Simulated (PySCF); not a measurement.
Gas-phase reaction: 2 CH₂ + 4 SiH = ethylsilane + 3 Si

Computed with PySCF (xtb for GFN2) and rigid-rotor harmonic-oscillator thermochemistry at 1 bar. † marks an energy on the PBE0/def2-TZVP geometry and frequencies; other levels use their own. MP2 freezes the core. 6-31G* has spherical d functions here. Open shells (unrestricted): CH₂ (multiplicity 3), SiH (multiplicity 2, electronic degeneracy 4), Si (multiplicity 3, electronic degeneracy 9); the rest are closed-shell singlets. GFN2 has no spin-polarisation term. Spin-orbit splitting is ignored; it lowers the true energy and changes the entropy of SiH, Si. B3LYP is the form with VWN-RPA correlation. MP2 isn't extrapolated to the basis-set limit; its ΔH°(298 K) is -979.5 kJ in def2-SVP and -998.1 kJ in def2-TZVPP. The harmonic model lacks anharmonicity and excited electronic states, which grow with temperature; levels with a mode under 35 cm⁻¹ are left out. Internal rotation in ethylsilane is treated as a harmonic vibration of one conformer, which makes the entropy rough.

```csv
level,"ΔE electronic, kJ","ΔH°(298 K), kJ","ΔS°(298 K), J/K","ΔG°(800 K), kJ"
B3LYP/6-31G*,-1002,-923,-381,-614
GFN2-xTB,-1203,-1120,-377,-814
HF/6-31G*,-829,-745,-383,-433
HF/def2-TZVP†,-798,-721,-380,-413
MP2/def2-SVP†,-1057,-979,-380,-671
PBE/def2-SVP,-1027,-952,-381,-644
PBE0/def2-SVP†,-1028,-951,-380,-642
PBE0/def2-TZVP,-1011,-934,-380,-625
ωB97X-V/def2-TZVP†,-1033,-956,-380,-648
```
ΔH° is lowest at GFN2-xTB and highest at HF/def2-TZVP†. No reference value is set beside these.
